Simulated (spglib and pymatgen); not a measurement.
Simulated powder pattern, Cu Kα, λ = 1.54184 Å (kinematic, ideal powder, no thermal factors, no anomalous dispersion; the 14 strongest lines at most, above 1 %, up to 2θ = 90°):

```
2θ (°)  I/Imax (%)
------  ----------
24.85           33
29.90           21
35.39          100
39.22           25
40.29           18
50.11           18
50.86           11
50.97           13
56.70          9.5
57.49           14
70.08           13
74.19           11
74.88          8.2
82.05          9.2
```

### Question
To which candidate does the pattern belong?
(A) TbNiC2, Amm2 (No. 38), a = 3.6217 Å, b = 4.4841 Å, c = 5.9937 Å, α = β = γ = 90.00°
(B) TbCoC, P4₂/mmc (No. 131), a = b = 3.6314 Å, c = 6.9431 Å, α = β = γ = 90.00°
(C) TbCoC2, Amm2 (No. 38), a = 3.5906 Å, b = 4.4766 Å, c = 5.9772 Å, α = β = γ = 90.00°
(D) Tb(CoGe)2, I4/mmm (No. 139), a = b = 3.9287 Å, c = 10.0751 Å, α = β = γ = 90.00°

### Answer
C, TbCoC2, Amm2 (No. 38), a = 3.5906 Å, b = 4.4766 Å, c = 5.9772 Å, α = β = γ = 90.00°

Other candidates: TbCoC, DFT-relaxed, Materials Project mp-22158; Tb(CoGe)2, DFT-relaxed, Materials Project mp-3709; TbNiC2, DFT-relaxed, Materials Project mp-3061.

Structure: Materials Project mp-5106, relaxed with DFT. (spglib and pymatgen; tolerance 0.01 Å.)
